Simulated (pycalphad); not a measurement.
Effect of Ta content in Al-Ta

Computed with pycalphad from the COST 507 light-alloy database (1999), at 1 atm. No gas phase is included, though pure Al would boil below 2969 K. The database dates from 1999; later assessments differ in places, in temperatures and in the compounds included. Phase fractions are per mole of atoms.

```json
[
 {"alloy": "Al-52.05Ta (wt.%)", "liquidus (K)": "1847", "first solid": "AL3M_D022", "solidus (K)": "934", "phases at 900 K": "AL3M_D022 0.56, fcc 0.44"},
 {"alloy": "Al-89.4Ta (wt.%)", "liquidus (K)": "2109", "first solid": "SIGMA", "solidus (K)": "1820", "phases at 900 K": "SIGMA 0.81, AL3TA2_L 0.19"},
 {"alloy": "Al-97.15Ta (wt.%)", "liquidus (K)": "[?]", "first solid": "[?]", "solidus (K)": "[?]", "phases at 900 K": "[?]"}
]
```

Task: What belongs in the gaps?

Result: 
- Al-97.15Ta (wt.%), liquidus (K): 2969
- Al-97.15Ta (wt.%), first solid: bcc
- Al-97.15Ta (wt.%), solidus (K): 2270
- Al-97.15Ta (wt.%), phases at 900 K: SIGMA 0.60, bcc 0.40

Database names, with the compositions (at.%) that they take in these runs: AL3M_D022: Al 75 Ta 25; SIGMA: Ta 57-73 Al 27-43; AL3TA2_L: Al 60 Ta 40.
